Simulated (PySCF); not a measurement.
Gas-phase reaction: CH3SiH2 + SiH2Cl → SiHCl + CH3SiH3

Method: PySCF energies plus ideal-gas RRHO corrections (1 bar). † marks an energy on the PBE0/def2-TZVP geometry and frequencies. Open shells (unrestricted): CH3SiH2 (multiplicity 2), SiH2Cl (multiplicity 2); the rest are closed-shell singlets. B3LYP is the form with VWN-RPA correlation. CH3SiH2, SiH2Cl, SiHCl: computed as isolated molecules; such fragments, hydroxides, amides, oligomers or adducts are transient or little studied in the gas. The harmonic model lacks anharmonicity and excited electronic states, which grow with temperature; levels with a mode under 35 cm⁻¹ are left out. Internal rotation in CH3SiH2, CH3SiH3 is treated as a harmonic vibration of one conformer, which makes the entropy rough.

ΔH° and ΔS° at 298 K: B3LYP/def2-TZVP† -130 kJ, -23 J/K; BLYP/def2-TZVP† -134 kJ, -23 J/K; M06-2X/def2-TZVP† -126 kJ, -23 J/K; PBE0/def2-QZVP† -110 kJ, -23 J/K.

### Question
With the heat capacities included, give log10 K (1 bar) at 500, 1000, 1400, 1800, 2500 K from B3LYP/def2-TZVP†, BLYP/def2-TZVP†, M06-2X/def2-TZVP†, PBE0/def2-QZVP†.

### Answer
| T (K) | B3LYP/def2-TZVP† | BLYP/def2-TZVP† | M06-2X/def2-TZVP† | PBE0/def2-QZVP† |
|---|---|---|---|---|
| 500 | 12.4 | 12.7 | 12.0 | 10.2 |
| 1000 | 5.5 | 5.7 | 5.3 | 4.5 |
| 1400 | 3.6 | 3.7 | 3.4 | 2.8 |
| 1800 | 2.5 | 2.6 | 2.4 | 1.9 |
| 2500 | 1.4 | 1.5 | 1.3 | 1.0 |
